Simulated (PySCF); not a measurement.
Gas-phase reaction: C₂F₄ + 3 Cl₂ = 2 CCl₃F + F₂

Computed with PySCF (xtb for GFN2) and rigid-rotor harmonic-oscillator thermochemistry at 1 bar. 'Table' is the NASA 1993 thermochemical table (part measured, part estimated). After a fit of one offset per element over all species, the range-separated, M06-2X, PBE0/def2-QZVP and CCSD(T)/def2-TZVPP enthalpies, where run, lie to one side of the table for C₂F₄ (-34 kJ/mol): a fault of the table's entry, another state or a shared error of the levels is possible; this was not checked at source. † marks an energy on the PBE0/def2-TZVP geometry and frequencies; other levels use their own. MP2 and CCSD(T) freeze the core. 6-31G* has spherical d functions here. All species are closed-shell singlets. B3LYP is the form with VWN-RPA correlation. MP2 isn't extrapolated to the basis-set limit; its ΔH°(298 K) is 24.6 kJ in def2-SVP and 59.3 kJ in def2-TZVPP. CCSD(T) isn't extrapolated to the basis-set limit; its ΔH°(298 K) is 56.4 kJ in def2-SVP and 88.4 kJ in def2-TZVPP. The harmonic model lacks anharmonicity and excited electronic states, which grow with temperature; levels with a mode under 35 cm⁻¹ are left out. The table's entry may be an old estimate for C₂F₄, CCl₃F (not checked at source).

```json
[
 {"level": "table", "ΔH°(298 K), kJ": "88.8", "minus table": "-", "ΔG°(600 K), kJ": "175.6"},
 {"level": "B3LYP/6-31G*", "ΔH°(298 K), kJ": "105.6", "minus table": "16.8", "ΔG°(600 K), kJ": "193.5"},
 {"level": "CCSD(T)/def2-TZVPP†", "ΔH°(298 K), kJ": "88.4", "minus table": "-0.4", "ΔG°(600 K), kJ": "175.0"},
 {"level": "GFN2-xTB", "ΔH°(298 K), kJ": "175.0", "minus table": "86.2", "ΔG°(600 K), kJ": "257.4"},
 {"level": "HF/6-31G*", "ΔH°(298 K), kJ": "141.4", "minus table": "52.6", "ΔG°(600 K), kJ": "231.1"},
 {"level": "M06-2X/def2-TZVP†", "ΔH°(298 K), kJ": "126.4", "minus table": "37.6", "ΔG°(600 K), kJ": "213.0"},
 {"level": "MP2/def2-TZVPP†", "ΔH°(298 K), kJ": "59.3", "minus table": "-29.5", "ΔG°(600 K), kJ": "145.9"},
 {"level": "PBE/def2-SVP", "ΔH°(298 K), kJ": "68.9", "minus table": "-19.9", "ΔG°(600 K), kJ": "156.9"},
 {"level": "PBE/def2-TZVP†", "ΔH°(298 K), kJ": "100.2", "minus table": "11.4", "ΔG°(600 K), kJ": "186.8"},
 {"level": "PBE0/def2-QZVP†", "ΔH°(298 K), kJ": "118.9", "minus table": "30.1", "ΔG°(600 K), kJ": "205.5"},
 {"level": "PBE0/def2-SVP†", "ΔH°(298 K), kJ": "72.3", "minus table": "-16.5", "ΔG°(600 K), kJ": "158.9"},
 {"level": "ωB97M-V/def2-TZVP†", "ΔH°(298 K), kJ": "95.4", "minus table": "6.6", "ΔG°(600 K), kJ": "182.0"}
]
```
